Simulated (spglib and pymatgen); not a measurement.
## NbTe2 in P-3m1

Space group P-3m1 (No. 164); a = 3.7205 Å, b = 3.7205 Å, c = 7.1483 Å, α = 90.00°, β = 90.00°, γ = 120.00°

```tsv
atom	site	symmetry	x	y	z
Nb	1a	-3m.	0.0000	0.0000	0.0000
Te	2d	3m.	0.3333	0.6667	0.2544
```

All Te atoms are moved by 0.15 Å along [001], the rest is kept.

Question: Give the symmetry of the changed crystal and its independent sites.

Answer: Trigonal, point group 3m (order 6, from 12), Pearson symbol hP3. (No energy is implied.) Sites in one of the equivalent settings:

Space group P3m1 (No. 156); a = 3.720 Å, b = 3.720 Å, c = 7.148 Å, α = 90.00°, β = 90.00°, γ = 120.00°

```tsv
atom	site	symmetry	x	y	z
Nb	1a	3m.	0.0000	0.0000	0.0000
Te	1c	3m.	0.6667	0.3333	0.7666
Te	1b	3m.	0.3333	0.6667	0.2754
```

Coordinates from mp-1018150 of the Materials Project (computed, not measured). By spglib and pymatgen, symprec 0.01 Å.
